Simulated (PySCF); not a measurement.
Gas-phase reaction: 2 TaCl4NH2 + 2 N + Cl2 ⇌ 2 TaCl5 + 4 NH

Method: PySCF energies plus ideal-gas RRHO corrections (1 bar). † marks an energy on the PBE0/def2-TZVP geometry and frequencies; other levels use their own. CCSD(T) freezes the core. Open shells (unrestricted): N (multiplicity 4), NH (multiplicity 3); the rest are closed-shell singlets. Ta: scalar-relativistic def2 core potential, no spin-orbit coupling. TaCl4NH2: computed as isolated molecules; such fragments, hydroxides, amides, oligomers or adducts are transient or little studied in the gas. CCSD(T) isn't extrapolated to the basis-set limit.

r2SCAN/def2-TZVP† gives ΔH°(298 K) = 313 kJ.

Question: What do LDA/def2-TZVP†, CCSD(T)/def2-SVP†, PBE0/def2-TZVP give?

Answer: LDA/def2-TZVP†: 475 kJ; CCSD(T)/def2-SVP†: 338 kJ; PBE0/def2-TZVP: 318 kJ. For scale, ΔH°(298 K) is 313 kJ at this level, 356 kJ at ωB97M-V/def2-TZVP†, and runs from 188 to 475 kJ over the 16 levels computed.
